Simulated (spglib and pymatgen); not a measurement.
**CaCd₂ in Imma**

Space group Imma (No. 74); a = 4.9379 Å, b = 7.5777 Å, c = 8.3957 Å, α = β = γ = 90.00°

```tsv
atom	site	symmetry	x	y	z
Ca	4e	mm2	0.0000	0.2500	0.5414
Cd	8h	m..	0.0000	0.0479	0.1645
```

Generate every atomic position in the conventional cell.

12 atoms, in fractional coordinates:

```tsv
atom	x	y	z
Ca	0.0000	0.2500	0.5414
Ca	0.0000	0.7500	0.4586
Ca	0.5000	0.2500	0.9586
Ca	0.5000	0.7500	0.0414
Cd	0.0000	0.0479	0.1645
Cd	0.0000	0.4521	0.1645
Cd	0.0000	0.5479	0.8355
Cd	0.0000	0.9521	0.8355
Cd	0.5000	0.0479	0.3355
Cd	0.5000	0.4521	0.3355
Cd	0.5000	0.5479	0.6645
Cd	0.5000	0.9521	0.6645
```

Structure: Materials Project mp-1444, relaxed with DFT. (spglib and pymatgen; tolerance 0.01 Å.)
